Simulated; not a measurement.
One start relaxed at several levels (unnamed code in def2-TZVP; the program runs unrestricted): AlH3(NMe3), multiplicity 3.

```xyz
17

Al     0.8815     1.2319     1.1571
H      2.3515     0.8560     0.8036
H      0.3068     2.5879     0.5353
H      0.2454     0.7910     2.5196
C      0.3678     0.1506    -1.4259
N     -0.0464    -0.0783    -0.0963
C     -1.4905     0.1083     0.0155
C      0.3059    -1.4106     0.3146
H     -0.1093    -0.5261    -2.1591
H      1.4383     0.0655    -1.5029
H      0.0677     1.1776    -1.7195
H     -1.7627    -0.0830     1.0981
H     -2.0800    -0.6266    -0.6273
H     -1.7717     1.1466    -0.2039
H     -0.1536    -2.2308    -0.2979
H      1.4241    -1.5516     0.2328
H      0.0253    -1.6082     1.3563
```
Charge 0, spin multiplicity 3.

Bonds are judged by distance (1.2 times the sum of covalent radii, 1.32 for bridging hydrogen, 1.5 where pieces are held stiffly; atoms across a flat four-ring of two O, N, S or halogen bridges, and doubly bridged s-block atoms, are not joined).

The multiplicity alone is fixed; the levels may sit in different spatial states.

| level | first stationary point | lowering from it (kcal/mol) | final structure | point group | Al–N bonds (Å) | C–N bonds (Å) | Al–H bonds (Å) | lowest mode (cm⁻¹) | rough cost (core-s, shared machine) |
|---|---|---|---|---|---|---|---|---|---|
| PBE | minimum of the loosely bound pieces | 0.0 | complex of C3H10AlN + H2 (closest contact H···H 2.7 Å) | C1 | 2.103 | 1.482 to 1.484 | 1.615 | 36 | 1000 |
| r2SCAN | very flat minimum (lowest mode 14 cm⁻¹; its symmetry is not resolved) | 0.0 | complex of C3H10AlN + H2 (closest contact H···H 2.9 Å) | C1 | 2.076 | 1.478 to 1.481 | 1.602 | 14 | 2000 |
| B3LYP (VWN5) | very flat minimum (lowest mode 14 cm⁻¹; its symmetry is not resolved) | 0.0 | separated C3H10AlN + H2 (closest contact H···H 3.7 Å) | C1 | 2.107 | 1.481 to 1.483 | 1.600 | 14 | 2000 |
| PBE0 | minimum of the loosely bound pieces | 0.0 | complex of C3H10AlN + H2 (closest contact H···H 2.8 Å) | C1 | 2.079 | 1.469 to 1.471 | 1.603 | 38 | 2000 |

At the end point <S²> = 2.00. Which piece holds the spin is not read from the run. Distances between the pieces and their soft modes are only loosely converged.
PBE: At this level the state lies 68.9 kcal/mol above the end found at multiplicity 1.
r2SCAN: At this level the state lies 70.2 kcal/mol above the end found at multiplicity 1.
B3LYP (VWN5): At this level the state lies 74.9 kcal/mol above the end found at multiplicity 1.
PBE0: At this level the state lies 71.3 kcal/mol above the end found at multiplicity 1.
